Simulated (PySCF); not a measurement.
Gas-phase reaction: 3 SiH2(NH2)2 + 2 SH = 4 NH2 + 2 SN + 3 SiH4

Method: PySCF energies plus ideal-gas RRHO corrections (1 bar). † marks an energy on the PBE0/def2-TZVP geometry and frequencies; other levels use their own. 6-31G* has spherical d functions here. Open shells (unrestricted): SH (multiplicity 2), NH2 (multiplicity 2), SN (multiplicity 2); the rest are closed-shell singlets. Spin-orbit splitting is ignored; it lowers the true energy and changes the entropy of SH, SN. B3LYP is the form with VWN-RPA correlation. SiH2(NH2)2: computed as isolated molecules; such fragments, hydroxides, amides, oligomers or adducts are transient or little studied in the gas.

ωB97M-V/def2-TZVP† gives ΔH°(298 K) = 1576 kJ.

### Question
What do r2SCAN/def2-TZVP†, PBE/def2-TZVP†, B3LYP/6-31G* give?

### Answer
r2SCAN/def2-TZVP†: 1504 kJ; PBE/def2-TZVP†: 1491 kJ; B3LYP/6-31G*: 1401 kJ. For scale, ΔH°(298 K) is 1576 kJ at this level, 1558 kJ at ωB97X-V/def2-TZVP†, and runs from 1376 to 1813 kJ over the 14 levels computed.
